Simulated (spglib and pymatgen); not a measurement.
Ta4NiTe4: a form to analyse

The cell below is in an arbitrary setting: basis, origin, orientation and order of atoms are not standard.

```cif
data_Ni4Ta16Te16
_chemical_formula_sum 'Ni4 Ta16 Te16'
_space_group_name_H-M_alt 'P 1'
_space_group_IT_number 1
_cell_length_a 4.75717
_cell_length_b 11.78413
_cell_length_c 22.06778
_cell_angle_alpha 57.724
_cell_angle_beta 77.551
_cell_angle_gamma 66.191
loop_
_space_group_symop_operation_xyz
  'x, y, z'
loop_
_atom_site_label
_atom_site_type_symbol
_atom_site_fract_x
_atom_site_fract_y
_atom_site_fract_z
_atom_site_occupancy
Ni1 Ni 0.26540 0.08080 0.23030 1
Ni2 Ni 0.76580 0.08080 0.23030 1
Ni3 Ni 0.26580 0.08080 0.73030 1
Ni4 Ni 0.76540 0.08080 0.73030 1
Ta1 Ta 0.72360 0.90980 0.69330 1
Ta2 Ta 0.41460 0.29220 0.11990 1
Ta3 Ta 0.20840 0.82990 0.78840 1
Ta4 Ta 0.30760 0.25180 0.76730 1
Ta5 Ta 0.94940 0.02790 0.34940 1
Ta6 Ta 0.32280 0.21550 0.28840 1
Ta7 Ta 0.91460 0.07140 0.84070 1
Ta8 Ta 0.08180 0.13370 0.11120 1
Ta9 Ta 0.82280 0.33170 0.67220 1
Ta10 Ta 0.58180 0.89550 0.84940 1
Ta11 Ta 0.11660 0.09020 0.61990 1
Ta12 Ta 0.70840 0.94610 0.17220 1
Ta13 Ta 0.61660 0.86940 0.34070 1
Ta14 Ta 0.44940 0.26610 0.61120 1
Ta15 Ta 0.80760 0.32580 0.19330 1
Ta16 Ta 0.22360 0.83580 0.26730 1
Te1 Te 0.68620 0.09910 0.54140 1
Te2 Te 0.12530 0.76660 0.93480 1
Te3 Te 0.84500 0.44030 0.04140 1
Te4 Te 0.66000 0.37150 0.79520 1
Te5 Te 0.84670 0.64960 0.83040 1
Te6 Te 0.18450 0.51200 0.63020 1
Te7 Te 0.68450 0.31180 0.33040 1
Te8 Te 0.40590 0.98600 0.43480 1
Te9 Te 0.90590 0.39500 0.52580 1
Te10 Te 0.62530 0.17560 0.02580 1
Te11 Te 0.87120 0.66030 0.29520 1
Te12 Te 0.34500 0.06250 0.91920 1
Te13 Te 0.37120 0.79010 0.66540 1
Te14 Te 0.16000 0.50130 0.16540 1
Te15 Te 0.34670 0.84980 0.13020 1
Te16 Te 0.18620 0.72130 0.41920 1
```

Task: Determine the space group and list the independent atoms.

Result: Orthorhombic, point group mmm, Pearson symbol oP36; the primitive cell holds 36 atoms. Sites, in one of the equivalent choices of origin:

Space group Pbam (No. 55); a = 10.7812 Å, b = 18.6580 Å, c = 4.7572 Å, α = β = γ = 90.00°

| atom | site | symmetry | x | y | z |
|---|---|---|---|---|---|
| Ta | 4h | ..m | 0.0662 | 0.1191 | 0.5000 |
| Ta | 4h | ..m | 0.2920 | 0.4630 | 0.5000 |
| Ta | 4g | ..m | 0.1928 | 0.0581 | 0.0000 |
| Ta | 4g | ..m | 0.3990 | 0.3896 | 0.0000 |
| Ni | 4e | ..2 | 0.0000 | 0.0000 | 0.2502 |
| Te | 4g | ..m | 0.1444 | 0.4351 | 0.0000 |
| Te | 4h | ..m | 0.3294 | 0.3111 | 0.5000 |
| Te | 4h | ..m | 0.3311 | 0.1001 | 0.5000 |
| Te | 4g | ..m | 0.1097 | 0.2045 | 0.0000 |

The structure is the DFT-relaxed one (GGA, GGA+U or r2SCAN) of Materials Project entry mp-1197091. (spglib and pymatgen; tolerance 0.01 Å.)
